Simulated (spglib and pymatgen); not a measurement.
```
GaAgSnSe4
1.0
   -3.01917     3.01917     5.48449
    3.01917    -3.01917     5.48449
    3.01917     3.01917    -5.48449
Ga Ag Sn Se
1 1 1 4
Direct
  0.50000   0.50000   0.00000
  0.25000   0.75000   0.50000
  0.75000   0.25000   0.50000
  0.64710   0.63460   0.50038
  0.36540   0.86578   0.01250
  0.13422   0.14672   0.49962
  0.85328   0.35290   0.98750
```

Question: Compute the reciprocal basis b1, b2, b3 (a_i·b_j = 2π δ_ij).

Answer: rows in 1/Å:
```
0.0000  1.0405  0.5728
1.0405  0.0000  0.5728
1.0405  1.0405  0.0000
```

Zone volume 1.240 Å⁻³.

Question: Reduce the Γ-centred 8×8×8 Monkhorst–Pack mesh by symmetry and time reversal: how many points are left?

Answer: 78 of 512.

Coordinates from mp-1224848 of the Materials Project (computed, not measured). Analysis: spglib and pymatgen, 0.01 Å.
